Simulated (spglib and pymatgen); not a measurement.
**LuBi in Fm-3m**

Space group Fm-3m (No. 225); a = 6.204 Å, b = 6.204 Å, c = 6.204 Å, α = 90.00°, β = 90.00°, γ = 90.00°

```json
[
 {"atom": "Lu", "site": "4b", "symmetry": "m-3m", "x": "0.5000", "y": "0.5000", "z": "0.5000"},
 {"atom": "Bi", "site": "4a", "symmetry": "m-3m", "x": "0.0000", "y": "0.0000", "z": "0.0000"}
]
```

Q: Do the factor-group analysis of the Γ-point phonons.

A: Point group m-3m, 2 atoms in the primitive cell, 6 modes. Γ = 2T1u. Acoustic: T1u. IR active: T1u. Raman active: none. Silent: none. (Labels as in phonopy's character tables, standard setting.)

Q: Can this crystal be polar, piezoelectric or chiral, and how many independent tensor components has it?

A: Point group: m-3m
Centre of inversion: yes
Chiral (Sohncke) group: no
Spontaneous polarisation: forbidden
Dielectric tensor: 1 independent; non-zero ε11, ε22, ε33
Piezoelectric tensor: all zero
Elastic tensor: 3 independent; non-zero C11, C12, C13, C22, C23, C33, C44, C55, C66

(Cartesian frame: a along x, b in the xy plane; Voigt indices.)

The structure is the DFT-relaxed one (GGA, GGA+U or r2SCAN) of Materials Project entry mp-568059. (spglib and pymatgen; tolerance 0.01 Å.)
